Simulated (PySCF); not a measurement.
Gas-phase reaction: 2 ZrO2 + 3 Cl2 + H2O ⇌ 2 ZrCl3OH + O3

Computed with PySCF and rigid-rotor harmonic-oscillator thermochemistry at 1 bar. † marks an energy on the PBE0/def2-TZVP geometry and frequencies; other levels use their own. MP2 and CCSD(T) freeze the core. All species are closed-shell singlets. B3LYP is the form with VWN-RPA correlation. Zr: scalar-relativistic def2 core potential, no spin-orbit coupling. ZrCl3OH: computed as isolated molecules; such fragments, hydroxides, amides, oligomers or adducts are transient or little studied in the gas. MP2 isn't extrapolated to the basis-set limit. CCSD(T) isn't extrapolated to the basis-set limit. Strong static correlation: O3. Warning, large T1 diagnostic: O3, ZrO2 (CCSD(T)/def2-TZVPP†).

```
level                ΔH°(298 K), kJ
-------------------  --------------
B3LYP/def2-TZVP†              -1038
CCSD(T)/def2-TZVPP†               ?
HF/def2-TZVP†                 -1187
M06-2X/def2-TZVP†             -1078
MP2/def2-TZVPP†               -1036
PBE/def2-SVP                      ?
ωB97M-V/def2-TZVP†                ?
```

Question: Complete the blanks.

Answer: 
- CCSD(T)/def2-TZVPP†, ΔH°(298 K), kJ: -1093
- PBE/def2-SVP, ΔH°(298 K), kJ: -1170
- ωB97M-V/def2-TZVP†, ΔH°(298 K), kJ: -1094
